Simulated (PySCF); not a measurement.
Gas-phase reaction: SiHCl2 + SiH2Cl → H3SiSiCl3

Computed with PySCF and rigid-rotor harmonic-oscillator thermochemistry at 1 bar. † marks an energy on the PBE0/def2-TZVP geometry and frequencies; other levels use their own. MP2 freezes the core. 6-31G* has spherical d functions here. Open shells (unrestricted): SiHCl2 (multiplicity 2), SiH2Cl (multiplicity 2); the rest are closed-shell singlets. B3LYP is the form with VWN-RPA correlation. SiHCl2, SiH2Cl, H3SiSiCl3: computed as isolated molecules; such fragments, hydroxides, amides, oligomers or adducts are transient or little studied in the gas. MP2 isn't extrapolated to the basis-set limit.

PBE/def2-SVP gives ΔH°(298 K) = -309 kJ.

### Question
What do PBE0/def2-SVP†, B3LYP/6-31G*, MP2/def2-TZVPP† give?

### Answer
PBE0/def2-SVP†: -314 kJ; B3LYP/6-31G*: -295 kJ; MP2/def2-TZVPP†: -329 kJ. For scale, ΔH°(298 K) is -309 kJ at this level, -334 kJ at ωB97M-V/def2-TZVP†, and runs from -350 to -230 kJ over the 19 levels computed († marks an energy on the PBE0/def2-TZVP geometry).
